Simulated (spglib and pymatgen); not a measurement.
# Ho(Mo₃Se₄)₂ structure problem

The cell below is in an arbitrary setting: basis, origin, orientation and order of atoms are not standard.

```xyz
15
Lattice="0.0000 5.5035 7.9177 0.0000 0.0000 11.8765 4.7661 -2.7517 7.9177" Properties=species:S:1:pos:R:3 pbc="T T T"
Ho     1.1950     3.3642    14.4257
Mo     2.1004    -0.8728    13.5750
Mo     4.4117     0.7634    17.5339
Mo     2.7445     3.2134    19.2352
Mo     1.8391     1.9469     9.6162
Mo     0.2896     2.0978     7.3586
Mo     0.5509     4.7815    19.2352
Se     4.1178    -1.8098    17.3958
Se     0.0189     0.6683     1.5604
Se     1.1950     3.3642    11.6200
Se     3.0384     0.2831    11.4556
Se     1.1950     3.3642    17.2314
Se     4.2145     2.9790    21.3546
Se     2.3711     0.5567     7.4968
Se     2.9417     0.9977    15.4144
```

### Question
Reduce this cell to its standard setting and name the space group.

### Answer
Trigonal, point group -3, Pearson symbol hR15; the primitive cell holds 15 atoms. Sites, in one of the equivalent choices of origin:

Space group R-3, hexagonal axes (No. 148); a = b = 9.532 Å, c = 11.877 Å, α = β = 90.00°, γ = 120.00°

| atom | site | symmetry | x | y | z |
|---|---|---|---|---|---|
| Ho | 3a | -3. | 0.0000 | 0.0000 | 0.0000 |
| Mo | 18f | 1 | 0.0183 | 0.1717 | 0.4050 |
| Se | 6c | 3. | 0.0000 | 0.0000 | 0.2362 |
| Se | 18f | 1 | 0.3800 | 0.0068 | 0.2501 |

The structure is the DFT-relaxed one (GGA, GGA+U or r2SCAN) of Materials Project entry mp-1104260. Analysis: spglib and pymatgen, 0.01 Å.
